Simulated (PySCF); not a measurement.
AlCl2 (SMILES [Cl][Al+][Cl]), charge +1, singlet, at a GFN2-xTB geometry (such geometries of metal compounds can be far from the true shape); PBE/6-31G* (PySCF).

Here is a job for PySCF.
```python
from pyscf import gto, scf, dft

mol = gto.M(
    atom='''
Al    0.000000    0.000000    0.000000
Cl    0.000000    0.000000    1.980111
Cl   -0.000000   -0.000000   -1.980111
''',
    basis='6-31g*',
    charge=1,
    spin=0,
    verbose=4,
)

mf = dft.RKS(mol)
mf.xc = 'pbe'
mf.damp = 0.5
mf.diis_start_cycle = 5
mf.kernel()
```

Question: What does PySCF print? Leave out banner, timings and long lists.

Answer: 
```
PySCF version 2.14.0

[INPUT] verbose = 4
[INPUT] num. atoms = 3
[INPUT] num. electrons = 46
[INPUT] charge = 1
[INPUT] spin (= nelec alpha-beta = 2S) = 0
[INPUT] symmetry False subgroup None
[INPUT] Mole.unit = angstrom
[INPUT] Symbol           X                Y                Z      unit          X                Y                Z       unit  Magmom
[INPUT]  1 Al     0.000000000000   0.000000000000   0.000000000000 AA    0.000000000000   0.000000000000   0.000000000000 Bohr   0.0
[INPUT]  2 Cl     0.000000000000   0.000000000000   1.980111000000 AA    0.000000000000   0.000000000000   3.741867486239 Bohr   0.0
[INPUT]  3 Cl     0.000000000000   0.000000000000  -1.980111000000 AA    0.000000000000   0.000000000000  -3.741867486239 Bohr   0.0

nuclear repulsion = 156.739917208975
number of shells = 24
number of NR pGTOs = 153
number of NR cGTOs = 54
basis = 6-31g*
ecp = {}

******** <class 'pyscf.dft.rks.RKS'> ********
method = RKS
initial guess = minao
damping factor = 0.5
level_shift factor = 0
DIIS = <class 'pyscf.scf.diis.CDIIS'>
diis_start_cycle = 5
diis_space = 8
diis_damp = 0
SCF conv_tol = 1e-09
SCF conv_tol_grad = None
SCF max_cycles = 50
direct_scf = True
direct_scf_tol = 1e-13
XC library pyscf.dft.libxc version 7.1.2
    S. Lehtola, C. Steigemann, M. J. T. Oliveira, and M. A. L. Marques,  SoftwareX 7, 1–5 (2018)
XC functionals = pbe
    J. P. Perdew, K. Burke, and M. Ernzerhof,  Phys. Rev. Lett. 77, 3865 (1996)
    J. P. Perdew, K. Burke, and M. Ernzerhof,  Phys. Rev. Lett. 78, 1396 (1997)
    J. P. Perdew, K. Burke, and M. Ernzerhof,  Phys. Rev. Lett. 77, 3865 (1996)
    J. P. Perdew, K. Burke, and M. Ernzerhof,  Phys. Rev. Lett. 78, 1396 (1997)
radial grids:
    Treutler-Ahlrichs [JCP 102, 346 (1995); DOI:10.1063/1.469408] (M4) radial grids

becke partition: Becke, JCP 88, 2547 (1988); DOI:10.1063/1.454033
pruning grids: <function nwchem_prune>
grids dens level: 3
symmetrized grids: False
atomic radii adjust function: <function treutler_atomic_radii_adjust>
small_rho_cutoff = 0
Set gradient conv threshold to 3.16228e-05
Initial guess from minao.
tot grids = 56944
init E= -1162.65270754529
  HOMO = -0.365429103492952  LUMO = -0.135822668730894  gap/eV = 6.24791
cycle= 1 E= -1161.9925899151  delta_E= 0.66  |g|= 0.394  |ddm|= 2.13
  HOMO = -0.430649366392628  LUMO = -0.257940513705945  gap/eV = 4.69965
cycle= 2 E= -1162.05052206867  delta_E= -0.0579  |g|= 0.164  |ddm|= 0.849
  HOMO = -0.492950452634205  LUMO = -0.306066533053057  gap/eV = 5.08537
cycle= 3 E= -1162.05705939602  delta_E= -0.00654  |g|= 0.0598  |ddm|= 0.275
  HOMO = -0.511996076444448  LUMO = -0.333063695266867  gap/eV = 4.86900
cycle= 4 E= -1162.0582922582  delta_E= -0.00123  |g|= 0.0301  |ddm|= 0.138
  HOMO = -0.540060726446299  LUMO = -0.355085112110126  gap/eV = 5.03344
cycle= 5 E= -1162.05765499341  delta_E= 0.000637  |g|= 0.0518  |ddm|= 0.108
  HOMO = -0.530786385939939  LUMO = -0.357581617389098  gap/eV = 4.71314
cycle= 6 E= -1162.05510095979  delta_E= 0.00255  |g|=  0.1  |ddm|= 0.214
  HOMO = -0.536466153724304  LUMO = -0.355428076282971  gap/eV = 4.92630
cycle= 7 E= -1162.05857585508  delta_E= -0.00347  |g|= 0.00092  |ddm|= 0.143
  HOMO = -0.536501731066428  LUMO = -0.355598048738141  gap/eV = 4.92264
cycle= 8 E= -1162.05857623186  delta_E= -3.77e-07  |g|= 0.000109  |ddm|= 0.00191
  HOMO = -0.53651863914437  LUMO = -0.355611835923864  gap/eV = 4.92272
cycle= 9 E= -1162.05857623453  delta_E= -2.67e-09  |g|= 4.6e-05  |ddm|= 0.000149
  HOMO = -0.536513382936903  LUMO = -0.35560576883389  gap/eV = 4.92275
cycle= 10 E= -1162.05857623521  delta_E= -6.76e-10  |g|= 7.28e-06  |ddm|= 6.98e-05
  HOMO = -0.536515068102176  LUMO = -0.355605788297336  gap/eV = 4.92279
Extra cycle  E= -1162.05857623516  delta_E= 4.59e-11  |g|= 1.36e-05  |ddm|= 2.93e-05
converged SCF energy = -1162.05857623516
```
